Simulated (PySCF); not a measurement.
Gas-phase reaction: 2 H₂BNH₂ → 2 BH₂ + N₂H₂ + 2 H

Energies from PySCF, thermal terms from the rigid-rotor harmonic-oscillator model, ideal gas at 1 bar. S°(298 K) at PBE0/def2-TZVP differs from the NASA 1993 table for BH₂ (+14 J/mol/K); whether the harmonic model or the table's entry is off was not settled. † marks an energy on the PBE0/def2-TZVP geometry and frequencies; other levels use their own. 6-31G* has spherical d functions here. Open shells (unrestricted): BH₂ (multiplicity 2), H (multiplicity 2); the rest are closed-shell singlets. B3LYP is the form with VWN-RPA correlation. H₂BNH₂: computed as isolated molecules; such fragments, hydroxides, amides, oligomers or adducts are transient or little studied in the gas. The harmonic model lacks anharmonicity and excited electronic states, which grow with temperature; levels with a mode under 35 cm⁻¹ are left out.

ΔH° and ΔS° at 298 K: B3LYP/def2-TZVP† 1434 kJ, 379 J/K; BLYP/def2-TZVP† 1404 kJ, 379 J/K; HF/6-31G* 1197 kJ, 380 J/K; HF/def2-TZVP† 1209 kJ, 379 J/K; PBE/def2-SVP 1435 kJ, 379 J/K; PBE/def2-TZVP† 1421 kJ, 379 J/K.

### Question
With the heat capacities included, give log10 K (1 bar) at 800, 1200, 1600, 1800, 2000 K from B3LYP/def2-TZVP†, BLYP/def2-TZVP†, HF/6-31G*, HF/def2-TZVP†, PBE/def2-SVP, PBE/def2-TZVP†.

### Answer
| T (K) | B3LYP/def2-TZVP† | BLYP/def2-TZVP† | HF/6-31G* | HF/def2-TZVP† | PBE/def2-SVP | PBE/def2-TZVP† |
|---|---|---|---|---|---|---|
| 800 | -73.2 | -71.2 | -57.6 | -58.5 | -73.3 | -72.3 |
| 1200 | -41.7 | -40.4 | -31.3 | -31.9 | -41.8 | -41.1 |
| 1600 | -25.9 | -25.0 | -18.1 | -18.6 | -26.1 | -25.5 |
| 1800 | -20.7 | -19.8 | -13.7 | -14.2 | -20.8 | -20.3 |
| 2000 | -16.5 | -15.7 | -10.2 | -10.7 | -16.6 | -16.2 |
